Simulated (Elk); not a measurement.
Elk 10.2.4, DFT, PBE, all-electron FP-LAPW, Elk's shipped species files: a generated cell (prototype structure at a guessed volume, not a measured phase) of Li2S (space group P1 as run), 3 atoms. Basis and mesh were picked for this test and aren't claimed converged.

| Property | Value |
|---|---|
| cell | 3.98, 3.98, 3.98 Å; 60, 60, 60° |
| task | ground state |
| xctype | 20 |
| swidth | 0.001 Hartree |
| k mesh (ngridk) | 6×6×6 |
| maxscl | 100 |
| rgkmax | 7 (default) |
| empty states an atom (nempty) | 4 (default) |
| epspot (Hartree) | 1e-06 (default) |
| epsengy (Hartree) | 0.0001 (default) |
| k-points after symmetry | 216 |
| largest matrix size | 274 |
| valence states | 18 |

Settings of this run: mixtype = 3, mixsdb = 5, broydpm = [0.4, 0.15], tefvit = true; 4 threads, 1 BLAS thread.

```
loop  total energy (Hartree)  RMS change in potential
----  ----------------------  -----------------------
1             -411.787703920                        -
2             -414.779759600              25.27815601
3             -411.956037980              17.20908236
4             -419.398993375              2.109883493
5             -411.772504705              1.506876447
6             -413.968828926              1.726817572
7             -414.569762342              1.721521325
8             -413.085118652              1.083601263
9             -413.971239411             0.5114617449
10            -414.178057194             0.1062126245
11            -414.350800080             0.1315433440
12            -414.334520893         0.2724737923E-01
13            -414.396638315         0.9170965613E-01
14            -414.415900258         0.8523438669E-01
…                          …                        …
51            -414.466542939         0.7611261987E-01
52            -414.468692256         0.8541219764E-01
53            -414.466003117         0.7457339449E-01
54            -414.460704408         0.5843149509E-01
55            -414.450805596         0.2652755629E-01
56            -414.448007435         0.1444464178E-01
57            -414.443739523         0.9594447168E-02
58            -414.440920670         0.4648002531E-02
…                          …                        …
93            -414.447936482         0.1457883215E-02
94            -414.447043832         0.4799958485E-04
95            -414.447734262         0.4043257932E-04
96            -414.448105201         0.3505262190E-03
97            -414.448523856         0.8559728445E-03
98            -414.449088672         0.1284961106E-02
99            -414.449780013         0.2325833781E-02
100           -414.450666437                        -
```

The run ended without self-consistency in 100 loops.

### Question
What should be changed so that self-consistency is reached?

### Answer
Several could match; the one computed here: tefvit = false (default) (15 self-consistent loops), all else kept. Counts are of single runs.
